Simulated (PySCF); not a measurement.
dichlorodifluoromethane (CCl$_{2}$F$_{2}$), singlet, at a GFN2-xTB geometry. Base run: TPSS/STO-3G (PySCF).

Geometry (Å):
```xyz
5

F     -0.0757    -1.1844    -1.0079
C     -0.0277    -0.3389     0.0179
F     -0.1087    -1.0687     1.1272
Cl    -1.4052     0.7740    -0.0637
Cl     1.5126     0.5384    -0.0058
```
Charge 0, spin multiplicity 1.
All else is at PySCF's defaults.
Base energy -1144.86779 Eh.

The base run was repeated with changes; each row names its change, and settings that it needs were set with it.

```csv
change,ΔE vs base (mEh),SCF cycles
base,0.000,8
diis_space = 4,0.000,8
diis_space = 12,0.000,8
solver = newton,0.000,-
init_guess = huckel,0.000,11
conv_tol_grad = 1e-3,0.000,8
diis_space = 2,0.000,12
init_guess = sap,0.000,9
init_guess = mod_huckel,0.000,11
level_shift = 0.3 (with mf.max_cycle = 100),0.000,12
diis_space = 20,0.000,8
damp = 0.5; diis_start_cycle = 5,0.000,10
conv_tol = 1e-6,0.000,6
```
